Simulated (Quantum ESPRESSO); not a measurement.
**Quantum ESPRESSO run on PdIn (Pm-3m, 2 atoms in the cell): self-consistent single point**

Level of theory: PBE, PseudoDojo stringent norm-conserving (PBE) pseudopotentials (plane waves; Quantum ESPRESSO 7.5).

Input as run:

```fortran
&CONTROL
    calculation = 'scf'
    prefix = 'run'
    outdir = './out'
    pseudo_dir = './'
    verbosity = 'high'
    tprnfor = .true.
    tstress = .true.
/
&SYSTEM
    ibrav = 1
    A = 3.250000000
    nat = 2
    ntyp = 2
    ecutwfc = 85
    occupations = 'smearing'
    smearing = 'fermi-dirac'
    degauss = 0.0073499
/
&ELECTRONS
    conv_thr = 1.0d-9
    mixing_beta = 0.3
/
ATOMIC_SPECIES
In   114.8180  In.upf
Pd   106.4200  Pd.upf
ATOMIC_POSITIONS {crystal}
In    0.500000000    0.500000000    0.500000000
Pd    0.000000000    0.000000000    0.000000000
K_POINTS {automatic}
8 8 8  0 0 0
```

The program printed (abridged):

```
     G-vector sticks info
     --------------------
     sticks:   dense  smooth     PW     G-vecs:    dense   smooth      PW
     Sum        1009    1009    301                24405    24405    3959

     bravais-lattice index     =            1
     lattice parameter (alat)  =       6.1416  a.u.
     unit-cell volume          =     231.6577 (a.u.)^3
     number of atoms/cell      =            2
     number of atomic types    =            2
     number of electrons       =        39.00
     number of Kohn-Sham states=           24
     kinetic-energy cutoff     =      85.0000  Ry
     charge density cutoff     =     340.0000  Ry
     scf convergence threshold =      1.0E-09
     mixing beta               =       0.3000
     number of iterations used =            8  plain     mixing
     Exchange-correlation= PBE
                           (   1   4   3   4   0   0   0)

     crystal axes: (cart. coord. in units of alat)
               a(1) = (   1.000000   0.000000   0.000000 )
               a(2) = (   0.000000   1.000000   0.000000 )
               a(3) = (   0.000000   0.000000   1.000000 )

     reciprocal axes: (cart. coord. in units 2 pi/alat)
               b(1) = (  1.000000  0.000000  0.000000 )
               b(2) = (  0.000000  1.000000  0.000000 )
               b(3) = (  0.000000  0.000000  1.000000 )

     ./In.upf
     Pseudo is Norm-conserving + core correction, Zval = 21.0
     Using radial grid of 1964 points,  6 beta functions with:

     ./Pd.upf
     Pseudo is Norm-conserving + core correction, Zval = 18.0
     Using radial grid of 1252 points,  6 beta functions with:

     atomic species   valence    mass     pseudopotential
     In               21.00   114.81800     In( 1.00)
     Pd               18.00   106.42000     Pd( 1.00)

     48 Sym. Ops., with inversion, found

     point group O_h (m-3m)
     there are 10 classes
   Cartesian axes

     site n.     atom                  positions (alat units)
         1        In     tau(   1) = (   0.5000000   0.5000000   0.5000000  )
         2        Pd     tau(   2) = (   0.0000000   0.0000000   0.0000000  )

   Crystallographic axes

     site n.     atom                  positions (cryst. coord.)
         1        In     tau(   1) = (  0.5000000  0.5000000  0.5000000  )
         2        Pd     tau(   2) = (  0.0000000  0.0000000  0.0000000  )

     number of k points=    35  Fermi-Dirac smearing, width (Ry)=  0.0073
                       cart. coord. in units 2pi/alat
        k(    1) = (   0.0000000   0.0000000   0.0000000), wk =   0.0039062
        k(    2) = (   0.0000000   0.0000000   0.1250000), wk =   0.0234375
        k(    3) = (   0.0000000   0.0000000   0.2500000), wk =   0.0234375
   [... 32 lines left out ...]

     Dense  grid:    24405 G-vectors     FFT dimensions: (  40,  40,  40)

     Initial potential from superposition of free atoms

     starting charge      38.9959, renormalised to      39.0000

     Self-consistent Calculation

     iteration #  1     ecut=    85.00 Ry     beta= 0.30
     Davidson diagonalization with overlap

---- Real-time Memory Report at c_bands before calling an iterative solver
            93 MiB given to the printing process from OS
            58 MiB allocation reported by mallinfo(arena+hblkhd)
------------------
     ethr =  1.00E-02,  avg # of iterations =  3.1

     total energy              =    -669.81632108 Ry
     estimated scf accuracy    <       0.51653184 Ry

     iteration #  2     ecut=    85.00 Ry     beta= 0.30
     Davidson diagonalization with overlap

---- Real-time Memory Report at c_bands before calling an iterative solver
           102 MiB given to the printing process from OS
            68 MiB allocation reported by mallinfo(arena+hblkhd)
------------------
     ethr =  1.32E-03,  avg # of iterations =  2.0

     total energy              =    -669.93223610 Ry
     estimated scf accuracy    <       0.04978941 Ry

     iteration #  3     ecut=    85.00 Ry     beta= 0.30
     Davidson diagonalization with overlap

---- Real-time Memory Report at c_bands before calling an iterative solver
           103 MiB given to the printing process from OS
            69 MiB allocation reported by mallinfo(arena+hblkhd)
------------------
     ethr =  1.28E-04,  avg # of iterations =  2.2

     total energy              =    -669.93656127 Ry
     estimated scf accuracy    <       0.00586126 Ry

   [... 6 blocks of this kind left out ...]

     iteration # 10     ecut=    85.00 Ry     beta= 0.30
     Davidson diagonalization with overlap

---- Real-time Memory Report at c_bands before calling an iterative solver
           108 MiB given to the printing process from OS
            74 MiB allocation reported by mallinfo(arena+hblkhd)
------------------
     ethr =  2.82E-11,  avg # of iterations =  2.0

     total energy              =    -669.93716676 Ry
     estimated scf accuracy    <          2.7E-09 Ry

     iteration # 11     ecut=    85.00 Ry     beta= 0.30
     Davidson diagonalization with overlap

---- Real-time Memory Report at c_bands before calling an iterative solver
           108 MiB given to the printing process from OS
            74 MiB allocation reported by mallinfo(arena+hblkhd)
------------------
     ethr =  7.03E-12,  avg # of iterations =  2.0

     End of self-consistent calculation

          k = 0.0000 0.0000 0.0000 (  3071 PWs)   bands (ev):

   -96.5287 -65.4651 -55.0012 -55.0012 -55.0012 -31.2198 -31.2198 -31.2198
     4.0928   4.0928   4.5251   4.5251   4.5251   8.8978  15.2120  15.2120
    16.8063  16.8063  16.8063  23.4119  23.4119  23.4119  28.8292  29.8332

     occupation numbers
     1.0000   1.0000   1.0000   1.0000   1.0000   1.0000   1.0000   1.0000
     1.0000   1.0000   1.0000   1.0000   1.0000   1.0000   1.0000   1.0000
     1.0000   1.0000   1.0000   0.0000   0.0000   0.0000   0.0000   0.0000

          k = 0.0000 0.0000 0.1250 (  3030 PWs)   bands (ev):

   -96.5286 -65.4648 -55.0021 -55.0012 -55.0012 -31.2249 -31.2195 -31.2195
     4.1020   4.1472   4.5087   4.5087   4.5302   9.1505  15.2138  15.2490
    16.6225  16.6225  16.7951  21.8976  23.9112  23.9112  29.2168  29.7413

     occupation numbers
     1.0000   1.0000   1.0000   1.0000   1.0000   1.0000   1.0000   1.0000
     1.0000   1.0000   1.0000   1.0000   1.0000   1.0000   1.0000   1.0000
     1.0000   1.0000   1.0000   0.0000   0.0000   0.0000   0.0000   0.0000

   [... 33 blocks of this kind left out ...]

     the Fermi energy is    19.0890 ev

!    total energy              =    -669.93716676 Ry
     estimated scf accuracy    <          5.1E-11 Ry
     smearing contrib. (-TS)   =      -0.00184152 Ry
     internal energy E=F+TS    =    -669.93532525 Ry

     The total energy is F=E-TS. E is the sum of the following terms:
     one-electron contribution =    -276.36617386 Ry
     hartree contribution      =     157.24447629 Ry
     xc contribution           =     -98.68524308 Ry
     ewald contribution        =    -452.12838459 Ry

     convergence has been achieved in  11 iterations

     Forces acting on atoms (cartesian axes, Ry/au):

     atom    1 type  1   force =     0.00000000    0.00000000    0.00000000
     atom    2 type  2   force =     0.00000000    0.00000000    0.00000000

     Total force =     0.000000     Total SCF correction =     0.000000

          total   stress  (Ry/bohr**3)                   (kbar)     P=       64.94
   0.00044147   0.00000000   0.00000000           64.94        0.00        0.00
   0.00000000   0.00044147   0.00000000            0.00       64.94        0.00
   0.00000000   0.00000000   0.00044147            0.00        0.00       64.94

   JOB DONE.
```

The run converged in 11 iterations.

The starting cell has typed, rounded lattice constants, without a prior relaxation at this level. Spin polarisation is off. With a pressure of about 6 GPa the cell is away from its equilibrium volume at this level.
